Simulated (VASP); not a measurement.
# TeS with optPBE-vdW: from relaxation to properties, part 3 of 4

Wanted: the relaxed cell of TeS and its properties. The cell is invented: it takes the structure of a Materials Project entry for Te (space group 166 there), with some of its atoms replaced by other elements, volume scaled by an estimate. It may not be a known or stable phase.

VASP 6.6.1; optPBE-vdW; plane waves and PAW (Te, S); invented cell.

So far. Step 3 (Relaxing cell and atoms (optPBE-vdW)): It ends with forces that vanish by symmetry and a pressure of 0.01 GPa. Step 4 (Density, ELF and potential (optPBE-vdW)): In this run the pressure is 0.02 GPa, small enough to go on. The relaxed cell has a = 3.920, c = 3.412 Å (conventional setting).

### Step 5. Bands along the symmetry lines (optPBE-vdW)

Levels along the symmetry lines show where the bands peak and cross; KPOINTS_OPT computes them in the converged potential.

INCAR reads:

```
SYSTEM = TeS
PREC = Accurate
ENCUT = 400
EDIFF = 1E-06
NELM = 100
ISMEAR = -1
SIGMA = 0.05
LREAL = .FALSE.
ALGO = Normal
GGA = OR
AGGAC = 0
LUSE_VDW = .TRUE.
LASPH = .TRUE.
NBANDS = 18
LORBIT = 11
LWAVE = .FALSE.
LCHARG = .FALSE.
```

POSCAR reads:

```
TeS
1.0
    3.9201868337      0.0000000000      0.0000000000
    0.0000000000      3.9201868337      0.0000000000
    0.0000000000      0.0000000000      3.4123819499
Te S
1 1
Direct
    0.0000000000      0.0000000000      0.5000000000
    0.5000000000      0.5000000000      0.5000000000
```

KPOINTS reads:

```
Automatic mesh
0
Gamma
7 7 8
0 0 0
```

KPOINTS_OPT reads:

```
Line mode
16
Line-mode
Reciprocal
  0.00000000   0.00000000   0.00000000 GAMMA
  0.00000000   0.50000000   0.00000000 X

  0.00000000   0.50000000   0.00000000 X
  0.50000000   0.50000000   0.00000000 M

  0.50000000   0.50000000   0.00000000 M
  0.00000000   0.00000000   0.00000000 GAMMA

  0.00000000   0.00000000   0.00000000 GAMMA
  0.00000000   0.00000000   0.50000000 Z

  0.00000000   0.00000000   0.50000000 Z
  0.00000000   0.50000000   0.50000000 R

  0.00000000   0.50000000   0.50000000 R
  0.50000000   0.50000000   0.50000000 A

  0.50000000   0.50000000   0.50000000 A
  0.00000000   0.00000000   0.50000000 Z

  0.00000000   0.50000000   0.00000000 X
  0.00000000   0.50000000   0.50000000 R

  0.50000000   0.50000000   0.00000000 M
  0.50000000   0.50000000   0.50000000 A
```

The projector-augmented-wave data sets are Te and S (PBE family, release 64).

Launch:

```console
mpirun -np 1 vasp_std
```

Output:

```text
[... set-up lines as in an earlier step ...]
 entering main loop
       N       E                     dE             d eps       ncg     rms          rms(c)
DAV:   1     0.428851036907E+02    0.42885E+02   -0.39721E+03  1800   0.449E+02
DAV:   2    -0.123044059924E+01   -0.44116E+02   -0.41575E+02  2318   0.962E+01
DAV:   3    -0.355474890361E+01   -0.23243E+01   -0.23058E+01  2286   0.226E+01
DAV:   4    -0.358103452455E+01   -0.26286E-01   -0.26281E-01  2346   0.281E+00
DAV:   5    -0.358153645703E+01   -0.50193E-03   -0.50192E-03  2260   0.386E-01    0.109E+01
DAV:   6    -0.321837474189E+01    0.36316E+00   -0.17466E+00  2112   0.362E+00    0.691E+00
DAV:   7    -0.322024117190E+01   -0.18664E-02   -0.87551E-02  2148   0.125E+00    0.389E+00
DAV:   8    -0.322141208093E+01   -0.11709E-02   -0.13811E-02  2168   0.530E-01    0.507E-01
DAV:   9    -0.322085658643E+01    0.55549E-03   -0.35472E-03  2248   0.204E-01    0.184E-01
DAV:  10    -0.322092964260E+01   -0.73056E-04   -0.67592E-04  2054   0.950E-02    0.707E-02
DAV:  11    -0.322092141393E+01    0.82287E-05   -0.12779E-04  2118   0.415E-02    0.227E-02
DAV:  12    -0.322092339695E+01   -0.19830E-05   -0.17658E-05  2058   0.186E-02    0.788E-03
DAV:  13    -0.322092368371E+01   -0.28676E-06   -0.14435E-06  2146   0.633E-03
   1 F= -.32209237E+01 E0= -.32179060E+01  d E =-.603532E-02
 Start KPOINTS_OPT (optional k-point list driver)
k-point batch [1-50\144]
       N       E                     dE             ncg
DAV:   1     0.241181591585E+04   -0.66833E+04     1800
DAV:   2     0.213288806007E+03   -0.21985E+04     2350
DAV:   3     0.975317324042E+02   -0.11576E+03     2216
DAV:   4     0.962341660246E+02   -0.12976E+01     2356
DAV:   5     0.962102417894E+02   -0.23924E-01     2294
DAV:   6     0.962095314446E+02   -0.71034E-03     2412
DAV:   7     0.962095080233E+02   -0.23421E-04     2186
DAV:   8     0.962095073351E+02   -0.68814E-06     1694
[...]
k-point batch [101-144\144]
       N       E                     dE             ncg
DAV:   1     0.453426273419E+04   -0.13698E+05     1584
DAV:   2     0.268287744828E+04   -0.18514E+04     2146
DAV:   3     0.259778969867E+04   -0.85088E+02     1976
DAV:   4     0.259674225575E+04   -0.10474E+01     2178
DAV:   5     0.259672425648E+04   -0.17999E-01     2026
DAV:   6     0.259672371551E+04   -0.54096E-03     2172
DAV:   7     0.259672369959E+04   -0.15920E-04     2010
DAV:   8     0.259672369909E+04   -0.49900E-06     1624
```

Wall time 2.1 min (1 MPI rank of Intel Xeon Platinum 8259CL at 2.50GHz (Skylake/Cascade Lake), shared host); peak memory 0.31 GiB.

OUTCAR, selected parts (step 5):

```text
   k-points           NKPTS =     50   k-points in BZ     NKDIM =     50   number of bands    NBANDS=     18

   NELECT =      12.0000    total number of electrons

 E-fermi :   5.7757

 k-point     2 :       0.1429    0.0000    0.0000
  band No.  band energies     occupation
      1      -8.8244      2.00000
      2      -4.0120      2.00000
      3       1.4562      2.00000
      4       1.6311      2.00000
      5       4.3878      2.00000
      6       7.6360      0.00000
      7       7.7250      0.00000
      8       8.1099      0.00000
      9       9.6612      0.00000
     10      10.8814      0.00000
    ...

Total vdW correction in eV:      1.9928016

  Total        0.0040534      0.0040534      0.0101235      0.0000000      0.0000000      0.0000000
  in kB        0.1238380      0.1238380      0.3092925      0.0000000      0.0000000      0.0000000
  external PRESSURE =       0.1856561 kB  Pullay stress =       0.0000000 kB

  FREE ENERGIE OF THE ION-ELECTRON SYSTEM (eV)
  ---------------------------------------------------
  free  energy   TOTEN  =        -3.2209236837 eV

  energy  without entropy=       -3.2148883673  energy(sigma->0) =       -3.21790603

Total vdW correction in eV:      1.9927810

[... 10 parts as in an earlier step ...]

[... 7 further parts left out ...]
```

Spin-orbit coupling is off here; with elements this heavy it splits and shifts levels by tenths of an eV or more.

Numbers from this step:

```yaml
bands: 18
pressure: 0.01857 GPa
```

The electronic bands at the labelled points (eV, zero at the Fermi level; # counts the bands kept):

```csv
point,#2,#3,#4,#5,#6,#7,#8,#9
Γ,-4.51,-4.51,-1.52,2.56,2.74,2.74,3.14,4.92
0.53 of the way,-3.85,-3.44,-1.08,0.47,0.72,1.85,5.32,5.61
X,-2.64,-1.62,-1.61,-1.54,-0.49,1.04,7.00,7.03
0.47 of the way,-5.16,-4.87,-0.40,1.25,1.50,2.01,7.48,7.60
M,-6.64,-6.64,-0.28,1.56,4.05,4.05,7.90,8.52
0.47 of the way,-5.86,-3.14,-0.75,-0.21,1.62,3.25,6.18,7.20
Γ,-4.51,-4.51,-1.52,2.56,2.74,2.74,3.14,4.92
0.47 of the way,-4.28,-4.28,-3.68,0.61,2.99,2.99,3.59,8.27
Z,-5.67,-3.96,-3.96,-1.00,3.39,3.39,4.38,6.43
0.53 of the way,-5.11,-3.32,-2.74,-2.01,1.13,1.49,6.03,6.56
R,-4.09,-3.39,-2.24,-0.95,-0.75,-0.70,6.67,7.68
0.47 of the way,-4.51,-4.14,-3.84,-3.18,2.19,2.71,4.54,4.77
A,-5.93,-5.93,-3.48,-2.89,3.15,3.15,4.72,4.72
0.47 of the way,-5.20,-4.61,-2.47,-2.35,0.49,3.90,4.09,6.36
Z,-5.67,-3.96,-3.96,-1.00,3.39,3.39,4.38,6.43
jump to X,-2.64,-1.62,-1.61,-1.54,-0.49,1.04,7.00,7.03
0.47 of the way,-2.47,-2.05,-1.98,-1.22,-1.19,-1.11,7.83,8.75
R,-4.09,-3.39,-2.24,-0.95,-0.75,-0.70,6.67,7.68
jump to M,-6.64,-6.64,-0.28,1.56,4.05,4.05,7.90,8.52
0.47 of the way,-6.35,-6.35,-1.61,-1.16,4.06,4.06,5.61,5.61
A,-5.93,-5.93,-3.48,-2.89,3.15,3.15,4.72,4.72
```

Of the projections kept (Te, S), the largest for each band there; the rest of the weight can lie on other orbitals:

```csv
point,#2,#3,#4,#5,#6,#7,#8,#9
Γ,S 0.58,S 0.58,S 0.69,Te 0.66,Te 0.56,Te 0.56,Te 1.00,Te 0.92
X,S 0.94,Te 0.75,S 0.76,Te 1.00,S 0.99,Te 1.00,Te 0.52,Te 0.96
M,Te 0.50,Te 0.50,S 1.00,Te 1.00,S 0.61,S 0.61,Te 1.00,S 0.94
Γ,S 0.58,S 0.58,S 0.69,Te 0.66,Te 0.56,Te 0.56,Te 1.00,Te 0.92
Z,Te 0.63,S 0.61,S 0.61,S 0.61,Te 0.61,Te 0.61,Te 1.00,Te 1.00
R,Te 1.00,S 0.98,S 0.94,S 0.74,Te 1.00,Te 0.79,Te 0.50,Te 1.00
```

The electronic bands as a text plot (rows in eV, shown from -8.0 to 6.4 only):

```
    6.1 |   **         *          ****  *       *  **
    5.5 |  *            **  *                     *          *
    4.9 |***              **       *     *  ** * * *          ***
    4.3 |           *    *      ***       ** ****   *      ***
    3.7 | *       *****   *   **          *   ****            **
    3.1 |*        *  * **  ********       *****   ***           *
    2.5 |**      *       ****      *     *         *
    1.9 | **     *     ****         *    *     *
    1.3 |  ************      *      *             *        *
    0.7 |  *    *             *      *  *       *    *
    0.1 |   *  *         *     *     ** *                   *
   -0.5 |   ************        *     **         *   **   **
   -1.1 |  ***          **       ***   *           ** ***** **
   -1.7 |**   *           ***       * *          **  ***     *
   -2.3 |    *          *            ****       * *   *****   **
   -2.9 |   ****       * *   *      *** * ******     *  **     **
   -3.5 |  **  *              *    **  ********    *     **     *
   -4.1 | **              *  *******  ****     *  ***     *
   -4.7 |*      *     *  ****  *     *    *     **
   -5.3 |        *      *       *  **     *   *****
   -5.9 |         *  * *         **        ****    **          **
   -6.5 |         *****                                    ****
   -7.1 |
   -7.7 |
         Γ    X    M       Γ     Z     R    A      Z|X   R|M    A
```

There is no gap at this level.

### Step 6. Total and projected DOS (optPBE-vdW)

A density of states needs more k-points than a total energy; ISMEAR = -5 takes tetrahedra, and LORBIT projects the states on the PAW spheres. The mesh is finer than in the run before.

INCAR, as its differences from that of step 5:

```diff
@@ -5,3 +5,3 @@
 NELM = 100
-ISMEAR = -1
+ISMEAR = -5
 SIGMA = 0.05
@@ -17 +17,2 @@
 LCHARG = .FALSE.
+NEDOS = 2001
```

POSCAR is that of step 5.

KPOINTS reads:

```
Automatic mesh
0
Gamma
10 10 12
0 0 0
```

Launch:

```console
mpirun -np 1 vasp_std
```

Output:

```text
[... set-up lines as in an earlier step ...]
 entering main loop
       N       E                     dE             d eps       ncg     rms          rms(c)
DAV:   1     0.416314419302E+02    0.41631E+02   -0.39734E+03  5292   0.448E+02
DAV:   2    -0.134419562419E+01   -0.42976E+02   -0.40720E+02  6992   0.968E+01
DAV:   3    -0.353444439737E+01   -0.21902E+01   -0.21736E+01  6604   0.221E+01
DAV:   4    -0.355892844414E+01   -0.24484E-01   -0.24483E-01  6960   0.274E+00
DAV:   5    -0.355939402349E+01   -0.46558E-03   -0.46552E-03  6684   0.368E-01    0.107E+01
DAV:   6    -0.320896224718E+01    0.35043E+00   -0.17134E+00  6222   0.357E+00    0.669E+00
DAV:   7    -0.320948924314E+01   -0.52700E-03   -0.88523E-02  6148   0.126E+00    0.386E+00
DAV:   8    -0.321120597033E+01   -0.17167E-02   -0.15248E-02  6386   0.569E-01    0.494E-01
DAV:   9    -0.321040428059E+01    0.80169E-03   -0.33079E-03  6468   0.207E-01    0.190E-01
DAV:  10    -0.321037854806E+01    0.25733E-04   -0.65326E-04  6008   0.943E-02    0.615E-02
DAV:  11    -0.321040401119E+01   -0.25463E-04   -0.12297E-04  6216   0.383E-02    0.162E-02
DAV:  12    -0.321040222299E+01    0.17882E-05   -0.31015E-05  6054   0.183E-02    0.180E-02
DAV:  13    -0.321040615976E+01   -0.39368E-05   -0.26048E-06  6160   0.801E-03    0.640E-03
DAV:  14    -0.321040469538E+01    0.14644E-05   -0.39025E-07  3554   0.280E-03    0.372E-03
DAV:  15    -0.321040615961E+01   -0.14642E-05   -0.22392E-06  3008   0.163E-03    0.945E-03
DAV:  16    -0.321040583027E+01    0.32933E-06   -0.28610E-08  2910   0.782E-04
   1 F= -.32104058E+01 E0= -.32104058E+01  d E =0.000000E+00
 -----------------------------------------------------------------------------
|                                                                             |
|           W    W    AA    RRRRR   N    N  II  N    N   GGGG   !!!           |
|           W    W   A  A   R    R  NN   N  II  NN   N  G    G  !!!           |
|           W    W  A    A  R    R  N N  N  II  N N  N  G       !!!           |
|           W WW W  AAAAAA  RRRRR   N  N N  II  N  N N  G  GGG   !            |
|           WW  WW  A    A  R   R   N   NN  II  N   NN  G    G                |
|           W    W  A    A  R    R  N    N  II  N    N   GGGG   !!!           |
|                                                                             |
|     Tetrahedron method does not include variations of the Fermi             |
|     occupations, so forces and stress will be inaccurate. We suggest        |
|     using a different smearing scheme ISMEAR = 1 or 2 for metals in         |
|     relaxations.                                                            |
|                                                                             |
 -----------------------------------------------------------------------------
```

Run time: 2.7 min. Hardware: 1 MPI rank; peak memory 0.36 GiB.

From OUTCAR (step 6):

```text
   k-points           NKPTS =    147   k-points in BZ     NKDIM =    147   number of bands    NBANDS=     18

   NELECT =      12.0000    total number of electrons

 E-fermi :   5.6884

 k-point     1 :       0.0000    0.0000    0.0000
  band No.  band energies     occupation
      1      -9.0052      2.00000
      2      -3.5031      2.00000
      3       1.2418      2.00000
      4       1.2418      2.00000
      5       4.2455      2.00000
      6       8.3506      0.00000
      7       8.5052      0.00000
      8       8.5052      0.00000
      9       8.9027      0.00000
     10      10.7077      0.00000
    ...

Total vdW correction in eV:      1.9926415

  Total       -0.2412634     -0.2412634      0.2070840      0.0000000      0.0000000      0.0000000
  in kB       -7.3710751     -7.3710751      6.3268277      0.0000000      0.0000000      0.0000000
  external PRESSURE =      -2.8051075 kB  Pullay stress =       0.0000000 kB

  FREE ENERGIE OF THE ION-ELECTRON SYSTEM (eV)
  ---------------------------------------------------
  free  energy   TOTEN  =        -3.2104058303 eV

  energy  without entropy=       -3.2104058303  energy(sigma->0) =       -3.21040583

Total vdW correction in eV:      1.9927363

[... 7 parts as in an earlier step ...]

[... 10 further parts left out ...]
```

With tetrahedra the forces and stress of a metal are not exact derivatives of the energy.

This step gave:

| Property | Result |
| --- | --- |
| SCF cycles | 16 |
| irreducible k-points | 147 |
| free energy (TOTEN) | -3.210 eV |
| Fermi energy | 5.688 eV |
| pressure | -0.2805 GPa |
| DOS at the Fermi level | 1.145 states/eV/cell |

The density of states has structure finer than the step of the table below, so its rows give means over 1 eV, whole bins alone (the curve runs from -12.0 to 7.91 eV). Peaks (eV: height): total -4.2: 1.71, -2.3: 1.83, -0.5: 1.47, 7.5: 1.73; S p -4.2: 0.419, -2.3: 0.598, 3.0: 0.341; Te p -4.2: 0.374, -0.3: 0.474, 1.2: 0.428; Te s -11.5: 0.610; S s -10.6: 0.148, -0.3: 0.0407.

States under -12.0 eV and over 7.9 eV are left out. The density of states by energy, zero at the Fermi level; means over each step; values in states/eV/cell:

| energy (eV) | total | S p | Te p | Te s | S s | Te d |
| --- | --- | --- | --- | --- | --- | --- |
| -11 | 1.04 | 0.0236 | 0.00788 | 0.574 | 0.125 | 8.0e-4 |
| -10 | 0.497 | 0.0110 | 0.00607 | 0.230 | 0.120 | 4.2e-4 |
| -9 | 0.186 | 0.00263 | 0.00195 | 0.0841 | 0.0566 | 1.0e-4 |
| -8 | 0.00259 | 1.6e-5 | 9.6e-6 | 0.00126 | 8.4e-4 | 0 |
| -7 | 0.00159 | 3.5e-4 | 3.4e-4 | 2.8e-6 | 2.8e-6 | 0 |
| -6 | 0.489 | 0.115 | 0.104 | 0.00299 | 0.00313 | 9.9e-4 |
| -5 | 1.12 | 0.265 | 0.238 | 0.0118 | 0.00951 | 0.00438 |
| -4 | 1.51 | 0.374 | 0.326 | 0.0190 | 0.0137 | 0.00867 |
| -3 | 1.49 | 0.421 | 0.264 | 0.0330 | 0.0180 | 0.0136 |
| -2 | 1.49 | 0.492 | 0.218 | 0.0465 | 0.0155 | 0.0143 |
| -1 | 1.27 | 0.366 | 0.290 | 0.0136 | 0.0201 | 0.00844 |
| 0 | 1.20 | 0.236 | 0.401 | 0.0172 | 0.0326 | 0.0117 |
| 1 | 1.07 | 0.209 | 0.398 | 0.0195 | 0.0207 | 0.0112 |
| 2 | 0.953 | 0.248 | 0.322 | 0.0150 | 0.0137 | 0.0100 |
| 3 | 1.04 | 0.320 | 0.306 | 0.00920 | 0.00785 | 0.0139 |
| 4 | 0.641 | 0.145 | 0.115 | 0.00215 | 0.00144 | 0.0336 |
| 5 | 0.715 | 0.0385 | 0.0602 | 0.00158 | 0.00110 | 0.0744 |
| 6 | 0.968 | 0.0251 | 0.0470 | 0.00619 | 0.00303 | 0.112 |
| 7 | 1.37 | 0.0446 | 0.0602 | 0.00941 | 0.00593 | 0.157 |

The finer mesh and the other smearing move the Fermi level by -0.09 eV from the 7×7×8 run, one measure of the sampling error in the zero of the bands above. Of the states within 0.3 eV of the Fermi level, the largest shares in the PAW spheres are Te p 35 % and S p 18 %. The rest lies in smaller channels or between the spheres.

### Step 7. Core-level energies (optPBE-vdW)

ICORELEVEL = 1 prints the core eigenvalues in the potential of the ground state.

INCAR reads:

```
SYSTEM = TeS
PREC = Accurate
ENCUT = 400
EDIFF = 1E-06
NELM = 100
ISMEAR = -1
SIGMA = 0.05
LREAL = .FALSE.
ALGO = Normal
GGA = OR
AGGAC = 0
LUSE_VDW = .TRUE.
LASPH = .TRUE.
NBANDS = 12
LORBIT = 11
LWAVE = .FALSE.
LCHARG = .FALSE.
ICORELEVEL = 1
```

POSCAR is that of step 6.

KPOINTS reads:

```
Automatic mesh
0
Gamma
7 7 8
0 0 0
```

Launch:

```console
mpirun -np 1 vasp_std
```

Output:

```text
[... set-up lines as in an earlier step ...]
 entering main loop
       N       E                     dE             d eps       ncg     rms          rms(c)
[... 13 cycles as in an earlier step ...]
   1 F= -.32209236E+01 E0= -.32179059E+01  d E =-.603544E-02
```

The job ended after 57 s (1 MPI rank; peak memory 0.31 GiB).

Parts of OUTCAR (step 7):

```text
   NELECT =      12.0000    total number of electrons

 the core state eigenenergies are
   1-  1s -31611.1527  2s  -4838.6661  2p  -4342.0711  3s   -954.8265  3p   -793.4852
       3d   -549.7385  4s   -154.2463  4p   -104.2769  4d    -31.5707
   2-  1s  -2393.8146  2s   -199.7768  2p   -144.5617

 E-fermi :   5.7757

Total vdW correction in eV:      1.9927990

Total vdW correction in eV:      1.9927838

[... 19 parts as in an earlier step ...]

[... 2 further parts left out ...]
```

These are scalar-relativistic Kohn-Sham levels of the ground state, with no core hole, so they are not binding energies.

Numbers from this step:

```yaml
scf_cycles: 13
bands: 12
irreducible_k_points: 50
free_energy_toten: -3.221 eV
fermi_energy: 5.776 eV
pressure: 0.01671 GPa
```

[end of part 3 of 4]

[Lines on the potential files, build, host, timing and source positions are cut from VASP's logs without a mark.]

[Logs are printed without paths, hosts, clocks, repeated set-up lines and the standing remarks that a program may print on its own settings, such as how far it seeks lower states.]

[Hosts, paths, dates, database ids (printed as entryN), source tags and the programs' standing remarks are cut or masked in the printed files.]

[A measured line is paired with the nearest computed mode of its activity, which favours agreement.]

[In band tables of VASP the shares of atoms and orbitals are scaled to a sum of 1 inside the atoms' spheres.]
